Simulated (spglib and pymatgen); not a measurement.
## Sm3Hg in P6₃/mmc

Space group P6₃/mmc (No. 194); a = b = 6.9991 Å, c = 5.4753 Å, α = β = 90.00°, γ = 120.00°

```json
[
 {"atom": "Sm", "site": "6h", "symmetry": "mm2", "x": "0.1758", "y": "0.3516", "z": "0.2500"},
 {"atom": "Hg", "site": "2d", "symmetry": "-6m2", "x": "0.6667", "y": "0.3333", "z": "0.2500"}
]
```

### Question
Generate every atomic position in the conventional cell.

### Answer
8 atoms, in fractional coordinates:

```
atom       x       y       z
----  ------  ------  ------
Sm    0.1758  0.3516  0.2500
Sm    0.1758  0.8242  0.2500
Sm    0.3516  0.1758  0.7500
Sm    0.6484  0.8242  0.2500
Sm    0.8242  0.1758  0.7500
Sm    0.8242  0.6484  0.7500
Hg    0.3333  0.6667  0.7500
Hg    0.6667  0.3333  0.2500
```

The structure is the DFT-relaxed one (GGA, GGA+U or r2SCAN) of Materials Project entry mp-980429. (spglib and pymatgen; tolerance 0.01 Å.)
